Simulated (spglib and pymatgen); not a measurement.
Simulated powder pattern, Fe Kα, λ = 1.93735 Å (kinematic, ideal powder, no thermal factors, no anomalous dispersion; the 14 strongest lines at most, above 1 %, up to 2θ = 90°):

| 2θ (°) | I/Imax (%) |
|---|---|
| 17.77 | 6.5 |
| 35.79 | 100 |
| 35.98 | 30 |
| 44.13 | 33 |
| 47.93 | 45 |
| 48.08 | 36 |
| 58.20 | 4.0 |
| 64.18 | 29 |
| 64.55 | 30 |
| 73.23 | 6.4 |
| 75.72 | 24 |
| 75.83 | 14 |
| 76.29 | 7.6 |
| 84.05 | 13 |

Task: Pick the candidate that matches the pattern.
A. RbAlF4, P4/mmm (No. 123), a = b = 3.6466 Å, c = 6.2733 Å, α = β = γ = 90.00°
B. MnAlF5, Cmcm (No. 63), a = 3.5811 Å, b = 9.8861 Å, c = 9.4793 Å, α = β = γ = 90.00°
C. RbVF3, Pm-3m (No. 221), a = b = c = 4.1816 Å, α = β = γ = 90.00°
D. RbMgF3, Pm-3m (No. 221), a = b = c = 4.0569 Å, α = β = γ = 90.00°

Result: A, RbAlF4, P4/mmm (No. 123), a = b = 3.6466 Å, c = 6.2733 Å, α = β = γ = 90.00°

Other candidates: RbMgF3, DFT-relaxed, Materials Project mp-8402; MnAlF5, DFT-relaxed, Materials Project mp-28850; RbVF3, DFT-relaxed, Materials Project mp-556424.

Coordinates from mp-5479 of the Materials Project (computed, not measured). Worked out with spglib and pymatgen to 0.01 Å.
